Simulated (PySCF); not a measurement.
Gas-phase reaction: C₃H₇ (i-propyl) = C₃H₇ (n-propyl)

Computed with PySCF and rigid-rotor harmonic-oscillator thermochemistry at 1 bar. The comparison is the NASA 1993 polynomial table, which mixes measured and estimated data. † marks an energy on the PBE0/def2-TZVP geometry and frequencies; other levels use their own. CCSD(T) freezes the core. 6-31G* has spherical d functions here. Open shells (unrestricted): C₃H₇ (i-propyl) (multiplicity 2), C₃H₇ (n-propyl) (multiplicity 2). No R ln 2 is added for the mirror-image form of C₃H₇ (n-propyl). CCSD(T) isn't extrapolated to the basis-set limit. The harmonic model lacks anharmonicity and excited electronic states, which grow with temperature; levels with a mode under 35 cm⁻¹ are left out. Internal rotation in C₃H₇ (i-propyl), C₃H₇ (n-propyl) is treated as a harmonic vibration of one conformer, which makes the entropy rough. The table's entry may be an old estimate for C₃H₇ (i-propyl), C₃H₇ (n-propyl) (not checked at source).

ΔH° and ΔS° at 298 K: table 7 kJ, 0 J/K; BLYP/def2-TZVP† 18 kJ, -6 J/K; CCSD(T)/def2-SVP† 13 kJ, -6 J/K; HF/6-31G* 11 kJ, -5 J/K.

**Question.** With the heat capacities included, give log10 K at 500, 1200, 1600, 2000, 2500 K for each.

**Answer.** 
```tsv
T (K)	table	BLYP/def2-TZVP†	CCSD(T)/def2-SVP†	HF/6-31G*
500	-0.7	-2.2	-1.7	-1.4
1200	-0.1	-1.1	-0.8	-0.7
1600	0.0	-0.9	-0.7	-0.6
2000	0.1	-0.7	-0.6	-0.5
2500	0.2	-0.6	-0.5	-0.4
```
Ten kJ in ΔG° is worth 1.04 decades in K at 500 K and 0.21 at 2500 K. Holding ΔH° and ΔS° at their 298 K values would give -0.1 (table), -0.7 (BLYP/def2-TZVP†), -0.6 (CCSD(T)/def2-SVP†) at 2500 K.
